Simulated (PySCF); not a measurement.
BrOZr, neutral, multiplicity 2. Atoms are numbered in the order given.

```xyz
3

Zr     0.3169     0.9625     0.0000
O     -1.1807     1.8096     0.0000
Br    -0.0923    -1.5136     0.0000
```
Charge 0, spin multiplicity 2.

Coordinates come from a PBE0-D3(BJ)/def2-TZVP optimisation. The spin state was assumed, not searched. The def2 effective core potentials stand for the cores of Zr; spin–orbit coupling is left out.

Level of theory: PBE/def2-TZVPD in PySCF.

Computed frontier levels, dipole moment and polarisability:
```json
{
  "α spin, highest occupied and lowest empty level": "-4.54 and -3.64 eV",
  "β spin, highest occupied and lowest empty level": "-7.02 and -3.34 eV",
  "dipole_moment": "4.47 D",
  "quadrupole, principal values (traceless, Buckingham form, about the centre of nuclear charge)": "-12.15, 0.77, 11.38 D·Å",
  "mean_static_polarisability": "108.8 bohr³ (16.12 Å³)",
  "polarisability_principal_values": "86.5, 118.9, 120.9 bohr³",
  "⟨S²⟩": "0.753 (pure state 0.75)"
}
```
